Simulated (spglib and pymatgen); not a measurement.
Space group I4/mmm (No. 139); a = 4.0897 Å, b = 4.0897 Å, c = 15.3646 Å, α = 90.00°, β = 90.00°, γ = 90.00°

```
atom  site  symmetry       x       y       z
----  ----  --------  ------  ------  ------
In      4e       4mm  0.0000  0.0000  0.1250
Pd      4c      mmm.  0.0000  0.5000  0.0000
Pd      4d      -4m2  0.0000  0.5000  0.2500
Pd      4e       4mm  0.0000  0.0000  0.3739
```

All Pd atoms are moved by 0.15 Å along [010], the rest is kept.

Task: What space group results, and how do the sites split?

Result: Orthorhombic, point group mm2 (order 4, from 16), Pearson symbol oI16. (No energy is implied.) Sites in one of the equivalent settings:

Space group Imm2 (No. 44); a = c = 4.090 Å, b = 15.365 Å, α = β = γ = 90.00°

```
atom  site  symmetry       x       y       z
----  ----  --------  ------  ------  ------
In      4d       m..  0.0000  0.1250  0.0000
Pd      2b       mm2  0.5000  0.0000  0.0367
Pd      2a       mm2  0.0000  0.0000  0.5367
Pd      4d       m..  0.0000  0.2500  0.5367
Pd      4d       m..  0.0000  0.3739  0.0367
```

Structure: Materials Project mp-1078721, relaxed with DFT. By spglib and pymatgen, symprec 0.01 Å.
